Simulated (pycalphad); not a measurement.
An equivalent pycalphad script:

```python
from pycalphad import Database, equilibrium, calculate, variables as v
import numpy as np
db = Database('COST507.tdb')
comps = ['AL', 'W', 'VA']
phases = ['AL12W', 'AL2W', 'AL4W', 'AL5W', 'AL77W23', 'AL7W3', 'BCC_A2', 'FCC_A1', 'LIQUID']
eq = equilibrium(db, comps, phases, {v.X('W'): 0.921, v.T: np.arange(3050, 499, -100), v.P: 101325, v.N: 1}, output=['HM', 'SM'])
```

Source of the numbers: pycalphad with the COST 507 light-alloy database (1999); pressure 1 atm. No gas phase is included, though pure Al would boil below 2777 °C. The data set is of 1999 and partly superseded. Amounts are mole fractions of atoms. Diffusion is slow at the low end, where real alloys seldom reach equilibrium.

Results at three of the temperatures:

```
T = 2550.00 K, P = 101325 Pa, N = 1 mol of atoms
G = -171082 J/mol, H = 66487 J/mol, S = 93.16 J/(mol K)  (SER reference)
chemical potentials (J/mol): Al -188021, W -169629
phase             fraction      x(Al)       x(W)
BCC_A2              0.9676     0.0591     0.9409
LIQUID              0.0324     0.6731     0.3269
```

```
T = 1750.00 K, P = 101325 Pa, N = 1 mol of atoms
G = -101441 J/mol, H = 39589 J/mol, S = 80.59 J/(mol K)  (SER reference)
chemical potentials (J/mol): Al -111226, W -100602
phase             fraction      x(Al)       x(W)
BCC_A2              1.0000     0.0790     0.9210
```

```
T = 1650.00 K, P = 101325 Pa, N = 1 mol of atoms
G = -93471 J/mol, H = 36556 J/mol, S = 78.80 J/(mol K)  (SER reference)
chemical potentials (J/mol): Al -102834, W -92668
phase             fraction      x(Al)       x(W)
BCC_A2              1.0000     0.0790     0.9210
```

Changes of the phase set, refined by bisection:

```json
[
 {"T (°C)": "1867.4", "phases above": "bcc + liquid", "phases below": "bcc"},
 {"T (°C)": "737.9", "phases above": "bcc", "phases below": "AL4W + bcc"}
]
```

Database names, with the compositions (at.%) that they take in these runs: AL4W: Al 80 W 20. BCC_A2 is bcc.
